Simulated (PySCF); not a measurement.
These are PBE-D3(BJ)/def2-TZVP // PBE0-D4/def2-TZVP (PySCF) values and carry that method's errors. Isolated molecules, 0 K electronic values unless said otherwise. One relaxed conformer stands for a flexible species; it need not be the lowest. Excitations are Tamm–Dancoff values on a coarser integration grid. The basis has no diffuse functions, so Rydberg states are missing or too high.

Reference species (SMILES): `C=NC(=O)O` (C–N–C–O torsion 65°, O–C–O–H torsion 0°) (neutral, multiplicity 1).

| Item | Value |
|---|---|
| S1 excitation (TDA) | 4.07 eV |
| S1 oscillator strength | 0.002 |

Changed species: `O=CNC=O` (O–C–N–C torsion 0°, C–N–C–O torsion 0°).

Task: Give the shifts of the S1 excitation (TDA) and S1 oscillator strength.

Result: the S1 excitation (TDA) falls by 0.26 eV, to 3.81 eV; the S1 oscillator strength stays essentially unchanged.
